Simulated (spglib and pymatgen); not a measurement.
# Tb3AlFeS7 structure problem

Space group P6₃ (No. 173); a = b = 9.882 Å, c = 5.827 Å, α = β = 90.00°, γ = 120.00°

| atom | site | symmetry | x | y | z |
|---|---|---|---|---|---|
| Tb | 6c | 1 | 0.3721 | 0.1321 | 0.2328 |
| Al | 2b | 3.. | 0.3333 | 0.6667 | 0.1533 |
| Fe | 2a | 3.. | 0.0000 | 0.0000 | 0.4952 |
| S | 2b | 3.. | 0.6667 | 0.3333 | 0.0321 |
| S | 6c | 1 | 0.5853 | 0.0970 | 0.4948 |
| S | 6c | 1 | 0.1532 | 0.2396 | 0.2558 |

**Question.** Which reflections appear in the electron diffraction pattern down [110]?

**Answer.** one of each Friedel pair, out to 0.49 1/Å (kinematic intensities, thin crystal, no double diffraction; above 0.5 % of the strongest):

| hkl | g (1/Å) | d (Å) | I (%) |
|---|---|---|---|
| 1 -1 0 | 0.117 | 8.558 | 3.3 |
| 1 -1 1 | 0.208 | 4.817 | 9.5 |
| 1 -1 -1 | 0.208 | 4.817 | 9.5 |
| 2 -2 0 | 0.234 | 4.279 | 5.8 |
| 2 -2 1 | 0.290 | 3.449 | 31 |
| 2 -2 -1 | 0.290 | 3.449 | 31 |
| 002 | 0.343 | 2.914 | 53 |
| 1 -1 2 | 0.363 | 2.758 | 6.4 |
| 1 -1 -2 | 0.363 | 2.758 | 6.4 |
| 3 -3 1 | 0.390 | 2.562 | 42 |
| 3 -3 -1 | 0.390 | 2.562 | 42 |
| 2 -2 2 | 0.415 | 2.408 | 56 |
| 2 -2 -2 | 0.415 | 2.408 | 56 |
| 4 -4 0 | 0.467 | 2.139 | 8.4 |
| 3 -3 2 | 0.491 | 2.038 | 7.6 |
| 3 -3 -2 | 0.491 | 2.038 | 7.6 |

Structure: Materials Project mp-1192254, relaxed with DFT. Analysis: spglib and pymatgen, 0.01 Å.
